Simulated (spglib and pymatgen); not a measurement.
# Pr(FeP$_{3}$)$_{4}$: a form to analyse

```cif
data_Fe8P24Pr2
_chemical_formula_sum 'Pr2 Fe8 P24'
_space_group_name_H-M_alt 'Im-3'
_space_group_IT_number 204
_space_group_name_Hall '-I 2 2 3'
_cell_length_a 7.78635
_cell_length_b 7.78635
_cell_length_c 7.78635
_cell_angle_alpha 90.000
_cell_angle_beta 90.000
_cell_angle_gamma 90.000
loop_
_atom_site_label
_atom_site_type_symbol
_atom_site_symmetry_multiplicity
_atom_site_Wyckoff_symbol
_atom_site_fract_x
_atom_site_fract_y
_atom_site_fract_z
_atom_site_occupancy
Pr1 Pr 2 a 0.00000 0.00000 0.00000 1
Fe1 Fe 8 c 0.25000 0.25000 0.25000 1
P1 P 24 g 0.00000 0.15094 0.35396 1
```

### Question
Compute the powder pattern for Cu Kα radiation (λ = 1.54184 Å).

### Answer
Simulated powder pattern, Cu Kα, λ = 1.54184 Å (kinematic, ideal powder, no thermal factors, no anomalous dispersion; the 30 strongest lines at most, above 1 %, up to 2θ = 90°):

| 2θ (°) | d (Å) | I/Imax (%) | hkl |
|---|---|---|---|
| 16.10 | 5.506 | 38 | (110) |
| 22.84 | 3.893 | 2.4 | (200) |
| 28.07 | 3.179 | 26 | (211) |
| 32.53 | 2.753 | 88 | (220) |
| 36.49 | 2.462 | 100 | (310)+(301) |
| 40.12 | 2.248 | 1.4 | (222) |
| 43.49 | 2.081 | 71 | (321)+(312) |
| 46.66 | 1.947 | 14 | (400) |
| 49.68 | 1.835 | 5.2 | (411)+(330) |
| 52.56 | 1.741 | 16 | (420)+(402) |
| 58.03 | 1.589 | 62 | (422) |
| 60.64 | 1.527 | 46 | (413)+(510) |
| 65.68 | 1.422 | 9.6 | (521)+(512) |
| 68.12 | 1.376 | 6.2 | (440) |
| 70.52 | 1.335 | 5.8 | (503)+(433) |
| 72.89 | 1.298 | 2.7 | (600)+(442) |
| 75.23 | 1.263 | 6.8 | (532)+(523) |
| 77.54 | 1.231 | 21 | (602)+(620) |
| 79.83 | 1.201 | 6.0 | (541)+(514) |
| 82.11 | 1.174 | 1.6 | (622) |
| 84.37 | 1.148 | 15 | (631)+(613) |
| 86.62 | 1.124 | 13 | (444) |
| 88.87 | 1.101 | 7.7 | (534)+(550) |

The structure is the DFT-relaxed one (GGA, GGA+U or r2SCAN) of Materials Project entry mp-16430. By spglib and pymatgen, symprec 0.01 Å.
